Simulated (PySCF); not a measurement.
Gas-phase reaction: C4H10 (isobutane) + 4 HCl ⇌ 4 CH3Cl + H2

Computed with PySCF (xtb for GFN2) and rigid-rotor harmonic-oscillator thermochemistry at 1 bar. Table values come from the NASA 1993 polynomials. † marks an energy on the PBE0/def2-TZVP geometry and frequencies; other levels use their own. All species are closed-shell singlets. B3LYP is the form with VWN-RPA correlation. The harmonic model lacks anharmonicity and excited electronic states, which grow with temperature; levels with a mode under 35 cm⁻¹ are left out. Internal rotation in C4H10 (isobutane) is treated as a harmonic vibration of one conformer, which makes the entropy rough.

ΔH° and ΔS° at 298 K: table 176 kJ, 25 J/K; B3LYP/def2-TZVP† 143 kJ, 27 J/K; BLYP/def2-TZVP† 129 kJ, 27 J/K; GFN2-xTB 145 kJ, 27 J/K.

### Question
With the heat capacities included, give log10 K at 500, 600, 1000, 1200, 1600 K for each.

### Answer
```
T (K)  table  B3LYP/def2-TZVP†  BLYP/def2-TZVP†  GFN2-xTB
-----  -----  ----------------  ---------------  --------
500    -17.2             -13.6            -12.2     -13.8
600    -14.3             -11.2            -10.0     -11.3
1000    -8.4              -6.5             -5.8      -6.4
1200    -6.9              -5.3             -4.7      -5.3
1600    -5.1              -3.9             -3.5      -3.8
```
Ten kJ in ΔG° is worth 1.04 decades in K at 500 K and 0.33 at 1600 K. Holding ΔH° and ΔS° at their 298 K values would give -4.5 (table), -3.3 (B3LYP/def2-TZVP†), -2.8 (BLYP/def2-TZVP†) at 1600 K.
